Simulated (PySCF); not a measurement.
Gas-phase reaction: 3 C₅H₈ (cyclic) = 2 C₃H₆ (propylene) + 3 C₃H₄ (propyne)

Energies from PySCF (xtb for GFN2), thermal terms from the rigid-rotor harmonic-oscillator model, ideal gas at 1 bar. Table values come from the NASA 1993 polynomials. † marks an energy on the PBE0/def2-TZVP geometry and frequencies; other levels use their own. 6-31G* has spherical d functions here. All species are closed-shell singlets. B3LYP is the form with VWN-RPA correlation. The harmonic model lacks anharmonicity and excited electronic states, which grow with temperature; levels with a mode under 35 cm⁻¹ are left out. Internal rotation in C₃H₆ (propylene) is treated as a harmonic vibration of one conformer, which makes the entropy rough. The table's entry may be an old estimate for C₅H₈ (cyclic) (not checked at source).

| level | ΔH°(298 K), kJ | minus table | ΔG°(1600 K), kJ |
|---|---|---|---|
| table | 491.2 | - | -179.3 |
| B3LYP/6-31G* | 503.4 | 12.2 | -164.8 |
| GFN2-xTB | 610.6 | 119.4 | -58.3 |
| HF/6-31G* | 470.4 | -20.8 | -191.7 |
| HF/def2-TZVP† | 405.4 | -85.8 | -259.3 |
| PBE/def2-TZVP† | 504.1 | 12.9 | -160.6 |
| ωB97M-V/def2-TZVP† | 512.3 | 21.1 | -152.4 |
